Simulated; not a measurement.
Reaction (SMILES): [Si](F)(F)F -> F[Si](F)F as singlet, charge +1 + e-
Geometries: B3LYP-D3(BJ)/def2-TZVP minima from the program. A spin state is the lowest found, not a proven ground state.

Property: adiabatic ionisation energy (electronic energy difference), in eV. Correlated levels leave the core frozen unless marked. UHF or UKS for open shells. Spin-orbit coupling is left out. No relativistic terms. CBS marks a two-point X^-3 extrapolation of the correlation energy; Hartree-Fock from the larger set. The bracket is a focal-point correction in the basis named.

```csv
level,program,adiabatic ionisation energy (eV)
HF/cc-pVTZ,unnamed code,8.87
SVWN5/def2-TZVPD,unnamed code,9.14
r2SCANh/def2-TZVPD,unnamed code,9.24
r2SCAN0/def2-TZVPD,unnamed code,9.27
```

Question: Estimate the value at RI-MP2/CBS(cc-pV(T+d)Z,cc-pV(Q+d)Z)+[CCSD(T)-MP2]/cc-pV(T+d)Z as computed with an electronic-structure code.

Answer: 9.08 eV, so r2SCAN0/def2-TZVPD differs from it by 0.19 eV.
